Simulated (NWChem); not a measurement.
A series in which one site is exchanged, each optimised at PBE0/def2-SVP with NWChem, gas phase unless a solvent is named. All stand in one matching conformer (torsions within 35°), which need not be the lowest. This build's default masses of Se (78.918 u) and Br (79.917 u) are each other's, which moves their modes by up to 0.6 %.

A: C[CH](C)[MgH] (C3H8Mg; site = Mg)
B: C[CH](C)[BeH] (C3H8Be; site = Be)
C: CC([SeH])C (C3H8Se; site = Se)
D: C[CH]([ZnH])C (C3H8Zn; site = Zn)

```csv
quantity,A,B,C,D
"highest harmonic frequency (cm⁻¹), PBE0/def2-SVP",…,3124,3160,3123
"vertical ionisation energy, ΔSCF, B3LYP/def2-SVP (eV)",…,9.62,8.68,8.68
"static polarisability, B3LYP/def2-SVPD (bohr³)",…,55.8,69.2,66.9
```

What belongs in the gaps?


- highest harmonic frequency (cm⁻¹), PBE0/def2-SVP, A: 3108
- vertical ionisation energy, ΔSCF, B3LYP/def2-SVP (eV), A: 8.05
- static polarisability, B3LYP/def2-SVPD (bohr³), A: 72.1
